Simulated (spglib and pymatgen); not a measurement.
```yaml
crystal:
  lattice:
    - [3.45853, -5.98236, 0.00000]
    - [3.45853, 5.98236, 0.00000]
    - [-2.27692, 0.00000, 6.17628]
  atoms:
    - { symbol: Y, position: [0.16642, 0.83358, 0.00000] }
    - { symbol: Y, position: [0.83358, 0.16642, 0.00000] }
    - { symbol: Cl, position: [0.94316, 0.57836, 0.23767] }
    - { symbol: Cl, position: [0.05684, 0.42164, 0.76233] }
    - { symbol: Cl, position: [0.42164, 0.05684, 0.76233] }
    - { symbol: Cl, position: [0.57836, 0.94316, 0.23767] }
    - { symbol: Cl, position: [0.78974, 0.78974, 0.75846] }
    - { symbol: Cl, position: [0.21026, 0.21026, 0.24154] }
```

### Question
Write the same structure as an XYZ file.

### Answer

```xyz
8
Lattice="3.4585 -5.9824 0.0000 3.4585 5.9824 0.0000 -2.2769 0.0000 6.1763" Properties=species:S:1:pos:R:3 pbc="T T T"
Y      3.4585     3.9912     0.0000
Y      3.4585    -3.9912     0.0000
Cl     4.7211    -2.1824     1.4679
Cl    -0.0809     2.1824     4.7084
Cl    -0.0809    -2.1824     4.7084
Cl     4.7211     2.1824     1.4679
Cl     3.7357     0.0000     4.6845
Cl     0.9044     0.0000     1.4918
```

Coordinates from mp-27455 of the Materials Project (computed, not measured). Worked out with spglib and pymatgen to 0.01 Å.
